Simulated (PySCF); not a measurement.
A structure optimised at PBE-D3(BJ)/def2-TZVP, used in a PySCF frequency run:

```
Zn
F 1 1.7593
N 1 1.8209 2 174.34
H 3 1.0230 1 112.10 2 120.18
H 3 1.0230 4 106.45 1 -122.90
```
Charge 0, spin multiplicity 1.

Write its SMILES, formula and point group.

[NH2][Zn][F], FH₂NZn, Cs

What are its rotational constants (standard atomic weights)?

281.83, 4.3812, 4.3468 GHz
